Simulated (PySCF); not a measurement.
Gas-phase reaction: 2 HI + 2 GeBr₂ ⇌ GeI₂ + GeH₂ + 2 Br₂

Method: PySCF energies plus ideal-gas RRHO corrections (1 bar). † marks an energy on the PBE0/def2-TZVP geometry and frequencies; other levels use their own. CCSD(T) freezes the core. All species are closed-shell singlets. B3LYP is the form with VWN-RPA correlation. I: scalar-relativistic def2 core potential, no spin-orbit coupling. Br, Ge: all electrons, no relativistic terms. GeH₂: computed as isolated molecules; such fragments, hydroxides, amides, oligomers or adducts are transient or little studied in the gas. CCSD(T) isn't extrapolated to the basis-set limit.

```tsv
level	ΔH°(298 K), kJ
B3LYP/def2-TZVP†	?
CCSD(T)/def2-TZVPP†	470
PBE0/def2-QZVP†	454
PBE0/def2-SVP†	?
PBE0/def2-TZVP	459
```

Task: Complete the blanks.

Result: 
- B3LYP/def2-TZVP†, ΔH°(298 K), kJ: 453
- PBE0/def2-SVP†, ΔH°(298 K), kJ: 468
